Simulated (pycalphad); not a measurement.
# Effect of Fe content in Ti-Fe

All values are pycalphad results on the COST 507 light-alloy database (1999) (1 atm), not direct measurements. These are 1990s assessments: newer ones move some temperatures and phases. Amounts are mole fractions of atoms.

| alloy | liquidus (°C) | first solid | solidus (°C) | phases at 477 °C |
|---|---|---|---|---|
| Ti-35.23Fe (wt.%) | 1139 | FETI | 1076 | FETI 0.64, hcp 0.36 |
| Ti-46.2Fe (wt.%) | 1288 | FETI | 1076 | FETI 0.85, hcp 0.15 |
| Ti-86.68Fe (wt.%) | 1292 | bcc | 1291 | bcc 0.54, LAVES_C14 0.46 |

Database names, with the compositions (at.%) that they take in these runs: FETI: Ti 50 Fe 50; LAVES_C14: Fe 67-73 Ti 27-33.
